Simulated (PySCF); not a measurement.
Gas-phase reaction: Ge₂O₂ + O₂ ⇌ 2 GeO₂

Computed with PySCF (xtb for GFN2) and rigid-rotor harmonic-oscillator thermochemistry at 1 bar. † marks an energy on the PBE0/def2-TZVP geometry and frequencies; other levels use their own. CCSD(T) freezes the core. Open shells (unrestricted): O₂ (multiplicity 3); the rest are closed-shell singlets. GFN2 has no spin-polarisation term. B3LYP is the form with VWN-RPA correlation. Ge: all electrons, no relativistic terms. Ge₂O₂, GeO₂: computed as isolated molecules; such fragments, hydroxides, amides, oligomers or adducts are transient or little studied in the gas. CCSD(T) isn't extrapolated to the basis-set limit; its ΔH°(298 K) is 143.6 kJ in def2-SVP and 105.0 kJ in def2-TZVPP. The harmonic model lacks anharmonicity and excited electronic states, which grow with temperature; levels with a mode under 35 cm⁻¹ are left out. Warning, large T1 diagnostic: GeO₂ (CCSD(T)/def2-TZVPP†).

ΔH° and ΔS° at 298 K: B3LYP/def2-TZVP† 144 kJ, -14 J/K; CCSD(T)/def2-TZVPP† 105 kJ, -14 J/K; GFN2-xTB -209 kJ, -17 J/K; PBE0/def2-QZVP† 159 kJ, -14 J/K; PBE0/def2-TZVP 163 kJ, -14 J/K; ωB97X-V/def2-TZVP† 175 kJ, -14 J/K.

**Question.** With the heat capacities included, give log10 K (1 bar) at 500, 600, 1200, 1800, 2000 K from B3LYP/def2-TZVP†, CCSD(T)/def2-TZVPP†, GFN2-xTB, PBE0/def2-QZVP†, PBE0/def2-TZVP, ωB97X-V/def2-TZVP†.

**Answer.** 
```json
[
 {"T (K)": "500", "B3LYP/def2-TZVP†": "-15.8", "CCSD(T)/def2-TZVPP†": "-11.7", "GFN2-xTB": "20.9", "PBE0/def2-QZVP†": "-17.3", "PBE0/def2-TZVP": "-17.8", "ωB97X-V/def2-TZVP†": "-18.9"},
 {"T (K)": "600", "B3LYP/def2-TZVP†": "-13.3", "CCSD(T)/def2-TZVPP†": "-9.8", "GFN2-xTB": "17.3", "PBE0/def2-QZVP†": "-14.5", "PBE0/def2-TZVP": "-14.9", "ωB97X-V/def2-TZVP†": "-15.9"},
 {"T (K)": "1200", "B3LYP/def2-TZVP†": "-6.9", "CCSD(T)/def2-TZVPP†": "-5.2", "GFN2-xTB": "8.2", "PBE0/def2-QZVP†": "-7.5", "PBE0/def2-TZVP": "-7.7", "ωB97X-V/def2-TZVP†": "-8.2"},
 {"T (K)": "1800", "B3LYP/def2-TZVP†": "-4.8", "CCSD(T)/def2-TZVPP†": "-3.6", "GFN2-xTB": "5.2", "PBE0/def2-QZVP†": "-5.2", "PBE0/def2-TZVP": "-5.3", "ωB97X-V/def2-TZVP†": "-5.6"},
 {"T (K)": "2000", "B3LYP/def2-TZVP†": "-4.3", "CCSD(T)/def2-TZVPP†": "-3.3", "GFN2-xTB": "4.7", "PBE0/def2-QZVP†": "-4.7", "PBE0/def2-TZVP": "-4.8", "ωB97X-V/def2-TZVP†": "-5.1"}
]
```
